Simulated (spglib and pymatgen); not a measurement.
## Cu$_{2}$SnHgS$_{4}$: one structure

```cif
data_Cu4Hg2S8Sn2
_chemical_formula_sum 'Cu4 Sn2 Hg2 S8'
_space_group_name_H-M_alt 'I-42m'
_space_group_IT_number 121
_space_group_name_Hall 'I -4 2'
_cell_length_a 5.61813
_cell_length_b 5.61813
_cell_length_c 11.08021
_cell_angle_alpha 90.000
_cell_angle_beta 90.000
_cell_angle_gamma 90.000
loop_
_atom_site_label
_atom_site_type_symbol
_atom_site_symmetry_multiplicity
_atom_site_Wyckoff_symbol
_atom_site_fract_x
_atom_site_fract_y
_atom_site_fract_z
_atom_site_occupancy
Cu1 Cu 4 d 0.00000 0.50000 0.25000 1
Sn1 Sn 2 b 0.00000 0.00000 0.50000 1
Hg1 Hg 2 a 0.00000 0.00000 0.00000 1
S1 S 8 i 0.24065 0.24065 0.35856 1
```

### Question
List the strongest reflections for Co Kα radiation (λ = 1.79026 Å).

### Answer
Simulated powder pattern, Co Kα, λ = 1.79026 Å (kinematic, ideal powder, no thermal factors, no anomalous dispersion; the 30 strongest lines at most, above 1 %, up to 2θ = 90°):

| 2θ (°) | I/Imax (%) | hkl |
|---|---|---|
| 18.60 | 8.7 | (002) |
| 20.58 | 6.6 | (101) |
| 26.04 | 12 | (110) |
| 32.19 | 100 | (112) |
| 33.72 | 3.0 | (103) |
| 37.16 | 16 | (200) |
| 37.71 | 8.2 | (004) |
| 41.87 | 9.4 | (202) |
| 42.85 | 3.1 | (211) |
| 46.40 | 5.8 | (114) |
| 51.05 | 1.5 | (213) |
| 53.57 | 18 | (220) |
| 53.98 | 35 | (204) |
| 57.21 | 2.3 | (222) |
| 57.99 | 1.4 | (006) |
| 60.51 | 2.6 | (310) |
| 63.89 | 29 | (312) |
| 64.62 | 14 | (116) |
| 67.36 | 6.6 | (224) |
| 70.91 | 1.2 | (206)+(321) |
| 73.53 | 3.4 | (314) |
| 79.18 | 5.9 | (400) |
| 80.53 | 2.5 | (008) |
| 82.88 | 2.7 | (226)+(411) |
| 86.38 | 1.4 | (118) |
| 88.06 | 6.2 | (332) |
| 88.72 | 12 | (316) |

Coordinates from mp-1025467 of the Materials Project (computed, not measured). Analysis: spglib and pymatgen, 0.01 Å.
